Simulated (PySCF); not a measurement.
Gas-phase reaction: 2 CuH + I2 ⇌ 2 CuI + H2

Energies from PySCF, thermal terms from the rigid-rotor harmonic-oscillator model, ideal gas at 1 bar. † marks an energy on the PBE0/def2-TZVP geometry and frequencies; other levels use their own. MP2 and CCSD(T) freeze the core. All species are closed-shell singlets. B3LYP is the form with VWN-RPA correlation. I: scalar-relativistic def2 core potential, no spin-orbit coupling. Cu: all electrons, no relativistic terms. MP2 isn't extrapolated to the basis-set limit. CCSD(T) isn't extrapolated to the basis-set limit. Warning, large T1 diagnostic: CuH (CCSD(T)/def2-TZVPP†).

| level | ΔH°(298 K), kJ |
|---|---|
| B3LYP/def2-TZVP† | … |
| CCSD(T)/def2-TZVPP† | … |
| MP2/def2-SVP† | -395 |
| MP2/def2-TZVPP† | -334 |
| PBE/def2-SVP | … |
| PBE0/def2-QZVP† | -314 |
| PBE0/def2-SVP† | -341 |
| PBE0/def2-TZVP | -316 |
| ωB97M-V/def2-TZVP† | -319 |
| ωB97X-V/def2-TZVP† | … |

Problem. Fill in the missing entries.

Solution. 
- B3LYP/def2-TZVP†, ΔH°(298 K), kJ: -294
- CCSD(T)/def2-TZVPP†, ΔH°(298 K), kJ: -325
- PBE/def2-SVP, ΔH°(298 K), kJ: -290
- ωB97X-V/def2-TZVP†, ΔH°(298 K), kJ: -329
